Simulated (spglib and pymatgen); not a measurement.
A powder of Er3Al2 is tetragonal.

Simulated powder pattern, Cu Kα, λ = 1.54184 Å (kinematic, ideal powder, no thermal factors, no anomalous dispersion; the 18 strongest lines at most, above 1 %, up to 2θ = 90°):

```
2θ (°)  I/Imax (%)
------  ----------
24.53           50
28.32           49
31.18           37
32.42          100
34.30           82
34.97           66
37.01           23
46.13           17
48.27           17
52.45           21
53.75           31
54.88           16
58.15           11
58.59           13
60.99           24
63.46           14
68.87           10
68.99          9.7
```

Problem. Assign Miller indices and find the cell.

Solution. Centring P, a = 8.113 Å, b = 8.113 Å, c = 7.541 Å, α = 90.00°, β = 90.00°, γ = 90.00°. Lines: 24.53° (210), 28.32° (112), 31.18° (220), 32.42° (202), 34.30° (212), 34.97° (310), 37.01° (311), 46.13° (410), 48.27° (004), 52.45° (412), 53.75° (332), 54.88° (214), 58.15° (431)+(501), 58.59° (224), 60.99° (314), 63.46° (512), 68.87° (433)+(503), 68.99° (414). The structure behind the pattern has space group P4₂/mnm (No. 136); the lines alone need not fix it.

The structure is the DFT-relaxed one (GGA, GGA+U or r2SCAN) of Materials Project entry mp-31181. Analysis: spglib and pymatgen, 0.01 Å.
